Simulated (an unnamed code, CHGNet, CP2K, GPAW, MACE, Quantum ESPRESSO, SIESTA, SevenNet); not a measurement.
# Quantum ESPRESSO on P-1 (COD entry) Ca2CrN3, displaced supercell (48 atoms): settings against a plane-wave reference

How near does Quantum ESPRESSO come to plane waves for P-1 (COD entry) Ca2CrN3, displaced supercell (48 atoms)?

Calculated with Quantum ESPRESSO 7.5; the method is named at each step.

## Step 1: Starting point

The cell holds 48 atoms: 16 Ca, 8 Cr and 24 N. Cell: a = 11.113 Å, b = 11.440 Å, c = 6.328 Å, α = 72.6°, β = 68.0°, γ = 64.0°. It derives from Ca2CrN3 (P-1 (measured, COD)), repeated 2×2×1. P-1 (COD entry) Ca2CrN3 (cell 5.556, 5.72, 6.328, 72.62, 68.01, 63.97), 2 x 2 x 1 conventional cells; every coordinate displaced by a Gaussian of 0.05 Å. Then every atom was moved at random, 0.05 Å r.m.s. a Cartesian component.

The yardstick, on the same geometry:

| Property | Result |
| --- | --- |
| method | Kohn-Sham DFT, PBE, PAW, plane waves (unnamed code); cutoff 420 eV, Γ point, fermi-dirac smearing of 0.05 eV, spin polarised, started with 8 parallel moments, ending at 0.0 μB in the cell; PAW set soft_2 |
| r.m.s. force component | 2.422 eV/Å |
| longest force | 11.78 eV/Å |
| pressure | 1.868 GPa |
| gap (highest filled to lowest empty level) | 0.672 eV |
| SCF cycles | 39 |
| time | 33 s on 8 threads of Arm Neoverse N1, shared host |
| CPU time | 4.2 min |

## Step 2: PBE, sssp-1.3.0-efficiency, 60/480 Ry

Method: Kohn-Sham DFT, PBE, SSSP efficiency 1.3.0 pseudopotentials, plane waves.

The input, pw.in:

```
&control
  calculation = 'scf'
  pseudo_dir = './pseudo'
  outdir = './tmp'
  disk_io = 'none'
  tprnfor = .true.
  tstress = .true.
/
&system
  ibrav = 0
  nat = 48
  ntyp = 3
  ecutwfc = 60
  ecutrho = 480
  nosym = .true.
  occupations = 'smearing'
  smearing = 'fd'
  degauss = 0.003675
  nspin = 2
  starting_magnetization(2) = 0.5
/
&electrons
  conv_thr = 2.4e-07
  electron_maxstep = 100
  mixing_beta = 0.2
  mixing_mode = 'local-TF'
  diagonalization = 'david'
/
ATOMIC_SPECIES
Ca 40.078 Ca.upf
Cr1 51.996 Cr.upf
N 14.007 N.upf
CELL_PARAMETERS angstrom
11.11300 0.00000 0.00000
5.02070 10.27985 0.00000
2.36936 0.94660 5.79105
ATOMIC_POSITIONS crystal
Ca 0.30491 0.33835 0.67351
Ca 0.21480 0.15264 0.32635
Ca 0.07849 0.47037 0.20353
Ca 0.42221 0.01617 0.80502
Cr1 0.05175 0.23370 0.81826
Cr1 0.43383 0.26694 0.19613
N 0.19357 0.06975 0.75556
N 0.30598 0.44260 0.24916
N 0.03608 0.33825 0.58826
N 0.44674 0.17141 0.42853
N 0.11143 0.30594 0.99513
N 0.40184 0.19551 0.96418
Ca 0.29643 0.84163 0.67097
Ca 0.21745 0.66606 0.30681
Ca 0.08276 0.98213 0.18307
Ca 0.40619 0.53570 0.79226
Cr1 0.05877 0.73146 0.81694
Cr1 0.44065 0.76792 0.16871
N 0.19576 0.57275 0.74568
N 0.30187 0.93768 0.24510
N 0.04585 0.84889 0.55601
N 0.45768 0.67284 0.44255
N 0.07764 0.80826 0.01151
N 0.39991 0.70023 0.99340
Ca 0.79870 0.33771 0.67505
Ca 0.70286 0.16839 0.30551
Ca 0.58055 0.47011 0.19015
Ca 0.91537 0.02754 0.79370
Cr1 0.56794 0.20608 0.82479
Cr1 0.93008 0.28639 0.17628
N 0.68966 0.07091 0.75194
N 0.79800 0.44861 0.24035
N 0.55704 0.33995 0.55393
N 0.95213 0.16486 0.43201
N 0.59306 0.30223 0.00778
N 0.92132 0.19210 0.97515
Ca 0.78589 0.84980 0.67977
Ca 0.68170 0.67566 0.31979
Ca 0.57748 0.97256 0.19876
Ca 0.93525 0.51237 0.81049
Cr1 0.56404 0.72505 0.83014
Cr1 0.91673 0.79841 0.18874
N 0.70886 0.55642 0.74460
N 0.78863 0.93971 0.23548
N 0.53813 0.83295 0.59110
N 0.93901 0.66333 0.46541
N 0.58576 0.80215 0.01927
N 0.89704 0.69629 0.98639
K_POINTS gamma
```

Launch:

```bash
$ OMP_NUM_THREADS=1 mpirun -np 4 pw.x -in pw.in > output.txt
```

Numbers of over 12 decimals in the logs are rounded to 6 here.

The log of the run:

```text
Program PWSCF
     gamma-point specific algorithms are used
     one sub-group per band group will be used
     scalapack distributed-memory algorithm (size of sub-group:  2*  2 procs)
     Parallelization info
     sticks:   dense  smooth     PW     G-vecs:    dense   smooth      PW
     Min        3896    1947    484               198221    70095    8758
     Max        3897    1950    486               198224    70098    8760
     Sum       15585    7793   1939               792893   280385   35035
     bravais-lattice index     =            0
     lattice parameter (alat)  =      21.0005  a.u.
     unit-cell volume          =    4464.4916 (a.u.)^3
     number of atoms/cell      =           48
     number of atomic types    =            3
     number of electrons       =       392.00
     number of Kohn-Sham states=          235
     kinetic-energy cutoff     =      60.0000  Ry
     charge density cutoff     =     480.0000  Ry
     scf convergence threshold =      2.4E-07
     mixing beta               =       0.2000
     number of iterations used =            8  local-TF  mixing
     Exchange-correlation= PBE
                           (   1   4   3   4   0   0   0)
     crystal axes: (cart. coord. in units of alat)
               a(1) = (   1.000000   0.000000   0.000000 )
               a(2) = (   0.451786   0.925029   0.000000 )
               a(3) = (   0.213206   0.085180   0.521106 )
     reciprocal axes: (cart. coord. in units 2 pi/alat)
               b(1) = (  1.000000 -0.488402 -0.329308 )
               b(2) = (  0.000000  1.081047 -0.176707 )
               b(3) = (  0.000000  0.000000  1.918996 )
     PseudoPot. # 1 for Ca:
     Pseudo is Ultrasoft + core correction, Zval = 10.0
     PseudoPot. # 2 for Cr:
     Pseudo is Ultrasoft + core correction, Zval = 14.0
     PseudoPot. # 3 for N :
     Pseudo is Ultrasoft + core correction, Zval =  5.0
     atomic species   valence    mass     pseudopotential
     Ca               10.00    40.07800     Ca( 1.00)
     Cr1              14.00    51.99600     Cr( 1.00)
     N                 5.00    14.00700     N ( 1.00)
     Starting magnetic structure
     atomic species   magnetization
     Ca              0.000
     Cr1             0.500
     N               0.000
     No symmetry found
   Cartesian axes
     number of k points=     1  Fermi-Dirac smearing, width (Ry)=  0.0037
                       cart. coord. in units 2pi/alat
        k(    1) = (   0.0000000   0.0000000   0.0000000), wk =   1.0000000
     Dense  grid:   396447 G-vectors     FFT dimensions: ( 150, 160,  90)
     Smooth grid:   140193 G-vectors     FFT dimensions: ( 108, 108,  60)
     Check: negative core charge=   -0.000005
     Generating pointlists ...
     new r_m :   0.0853 (alat units)  1.7918 (a.u.) for type    1
     new r_m :   0.0580 (alat units)  1.2171 (a.u.) for type    2
     new r_m :   0.0580 (alat units)  1.2171 (a.u.) for type    3
     Initial potential from superposition of free atoms
     starting charge     383.9124, renormalised to     392.0000
     negative rho (up, down):  5.291E-03 1.625E-03
     Starting wfcs are  336 randomized atomic wfcs
     Self-consistent Calculation
     iteration #  1     ecut=    60.00 Ry     beta= 0.20
     negative rho (up, down):  3.819E-03 4.343E-03
     total energy              =   -3088.90112457 Ry
     estimated scf accuracy    <      16.91150156 Ry
     total magnetization       =     8.00 Bohr mag/cell
     absolute magnetization    =    25.66 Bohr mag/cell
     iteration #  2     ecut=    60.00 Ry     beta= 0.20
     negative rho (up, down):  1.218E-03 1.192E-02
     total energy              =   -3088.98103331 Ry
     estimated scf accuracy    <       9.53318018 Ry
     total magnetization       =     8.00 Bohr mag/cell
     absolute magnetization    =    26.67 Bohr mag/cell
     iteration #  3     ecut=    60.00 Ry     beta= 0.20
[...]
total energy              =   -3089.37690648 Ry
     estimated scf accuracy    <       4.33153037 Ry
     total magnetization       =     7.48 Bohr mag/cell
     absolute magnetization    =    24.22 Bohr mag/cell
[...]
c_bands:  1 eigenvalues not converged
[...]
total energy              =   -3090.23265577 Ry
[...]
iteration # 24     ecut=    60.00 Ry     beta= 0.20
[...]
total energy              =   -3090.23265629 Ry
     estimated scf accuracy    <       0.00000026 Ry
     total magnetization       =     0.00 Bohr mag/cell
     absolute magnetization    =     0.02 Bohr mag/cell
     iteration # 25     ecut=    60.00 Ry     beta= 0.20
[...]
Magnetic moment per site  (integrated on atomic sphere of radius R)
     atom   1 (R=0.085)  charge=  7.5711  magn=  0.0000
     atom   2 (R=0.085)  charge=  7.5514  magn=  0.0000
     atom   3 (R=0.085)  charge=  7.5267  magn=  0.0000
[...]
atom  47 (R=0.058)  charge=  3.1277  magn= -0.0000
     atom  48 (R=0.058)  charge=  2.9888  magn= -0.0003
     End of self-consistent calculation
 ------ SPIN UP ------------
          k = 0.0000 0.0000 0.0000 ( 17518 PWs)   bands (ev):
   -62.6750 -62.4565 -62.4285 -62.3794 -62.3615 -62.2686 -62.2413 -62.1339
   -34.4927 -34.3606 -34.2278 -34.2177 -34.1848 -34.1044 -34.0257 -34.0176
   -33.9726 -33.8693 -33.8516 -33.8006 -33.7319 -33.7126 -33.6843 -33.6643
[...]
13.4636  13.7029  13.8437
 ------ SPIN DOWN ----------
          k = 0.0000 0.0000 0.0000 ( 17518 PWs)   bands (ev):
[...]
12.0938  12.1453  12.2023  12.2894  12.3757  12.4414  12.4996  12.6117
    12.6871  12.7939  12.8334  12.8782  12.9653  13.0822  13.2191  13.3491
    13.4637  13.7029  13.8441
     the Fermi energy is    10.1747 ev
!    total energy              =   -3090.23265665 Ry
     estimated scf accuracy    <       0.00000013 Ry
     smearing contrib. (-TS)   =      -0.00015086 Ry
     internal energy E=F+TS    =   -3090.23250580 Ry
     The total energy is F=E-TS. E is the sum of the following terms:
     one-electron contribution =   -1473.76919343 Ry
     hartree contribution      =     895.11920896 Ry
     xc contribution           =    -501.13591764 Ry
     ewald contribution        =   -2010.44660368 Ry
     total magnetization       =     0.00 Bohr mag/cell
     absolute magnetization    =     0.01 Bohr mag/cell
     convergence has been achieved in  25 iterations
     negative rho (up, down):  4.927E-03 4.930E-03
     Forces acting on atoms (cartesian axes, Ry/au):
     atom    1 type  1   force =    -0.01823164    0.03989388   -0.02115868
     atom    2 type  1   force =    -0.02882361    0.00770421    0.01399613
     atom    3 type  1   force =     0.01564397    0.04171111    0.00557369
[...]
atom   47 type  3   force =     0.12633713    0.03128708   -0.06971882
     atom   48 type  3   force =     0.06078153    0.08366099    0.02268510
     Total force =     1.131848     Total SCF correction =     0.000507
     Computing stress (Cartesian axis) and pressure
     negative rho (up, down):  4.927E-03 4.930E-03
          total   stress  (Ry/bohr**3)                   (kbar)     P=       16.22
   0.00032723   0.00001882  -0.00015805           48.14        2.77      -23.25
   0.00001882  -0.00005039  -0.00005280            2.77       -7.41       -7.77
  -0.00015805  -0.00005280   0.00005402          -23.25       -7.77        7.95
     Message from routine punch:
     Nothing written, as per user request (disk_io='none')
```

Hardware: 4 MPI ranks of Arm Neoverse N1, shared host.

Banners, paths, timers and routine set-up lines are dropped from the logs unmarked, and long logs keep their key lines alone; longer cuts are marked.

Compared with the plane-wave run:

```
r.m.s. force component                           : 2.425 eV/Å
r.m.s. difference of force components            : 8.046 meV/Å
longest difference of force vectors              : 46.85 meV/Å
force difference over r.m.s. force               : 0.3322 %
slope of forces against the reference's          : 1.001
correlation of force components                  : 1
gap (highest filled to lowest empty level) : 0.6673 eV
gap difference                                   : -0.0047 eV
pressure                                         : 1.623 GPa
pressure difference                              : -0.2458 GPa
```

Length of the force difference by element (eV/Å):

```tsv
element	atoms	mean	most
Ca	16	0.003	0.0061
Cr	8	0.025	0.047
N	24	0.0098	0.021
```

Levels nearest the highest filled one (eV from it): -0.94, -0.94, -0.72, -0.72, -0.68, -0.68, -0.43, -0.43, -0.30, -0.30, 0.00, 0.00, 0.67, 0.67, 0.80, 0.80, 0.91, 0.91, 0.95, 0.95, 1.01, 1.01, 1.24, 1.24.

The surroundings of N36, picked at random, nearest first, numbered as they follow in the input and with coordinates relative to it.

```tsv
atom	x	y	z	distance (Å)	bonds	Fx	Fy	Fz (eV/Å)
N36	0.00	0.00	0.00	0.00	6	-6.24	0.61	4.36
Cr5	1.29	0.28	-0.91	1.60	4	10.52	-4.43	-2.91
Cr30	1.05	1.16	1.16	1.95	4	0.00	1.23	4.45
Ca25	-1.34	1.21	-1.74	2.51	6	-1.01	0.77	-0.62
Ca28	-1.32	-1.86	-1.05	2.51	6	0.36	-0.15	-0.24
Ca26	-1.76	0.07	1.91	2.60	6	0.46	-0.10	0.62
Ca15	1.23	-1.96	1.20	2.61	6	0.44	0.19	-0.06
N7	1.89	-1.47	-1.27	2.71	5	-0.29	0.92	0.11
N9	1.09	1.14	-2.24	2.74	5	-1.20	1.42	-2.73
```

Forces lie 0.33 % from the reference's.

The difference per atom is largest on Cr (0.025 eV/Å on average, against 0.0098 on N).

## Step 3: What came out

| Property | Result |
| --- | --- |
| force difference from the reference | QE PBE, sssp-1.3.0-efficiency, 60/480 Ry, 0.33 % |

PBE on plane waves or a grid with other potentials, cutoffs or grids differs from the reference by 0.33 % (QE PBE, sssp-1.3.0-efficiency, 60/480 Ry) of the r.m.s. force; this holds the reference's own error, so differences of a few per cent don't tell which side is nearer the exact PBE result (QE's 60 Ry are 816 eV, against the reference's 420 eV). PBE gaps agree with the reference's 0.672 eV within 0.005 eV. These are spacings on the run's k-points, which needn't hold the band edges. In the spin-polarised runs the search for a state of lower energy was switched off. The run was spin polarised, started with 8 parallel moments, ending at 0.0 μB in the cell; the starting moments vanished. The cell is under 6 Å thick along one periodic direction, so every atom has periodic images of itself close by, which move with it. The reference's stress is far from hydrostatic: its diagonal is 5.0, -0.5, 1.0 GPa, compression counted positive. The published positions, changed by the recipe (random displacements or longer bonds to H), lie far from the minimum at this level of theory. The reference's pressure of 1.9 GPa belongs to a cell and atoms that aren't relaxed at this level. The electronic-structure runs sample only Γ, in a cell whose shortest periodic width is 6 Å.

[Also dropped from logs without a mark: logging warnings of Python, and SIESTA's first energy breakdown and zero terms.]

[Logs are printed without paths, hosts, clocks, repeated set-up lines and the standing remarks that a program may print on its own settings, such as how far it seeks lower states.]

[Hosts, paths, dates, database ids (printed as entryN), source tags and the programs' standing remarks are cut or masked in the printed files.]
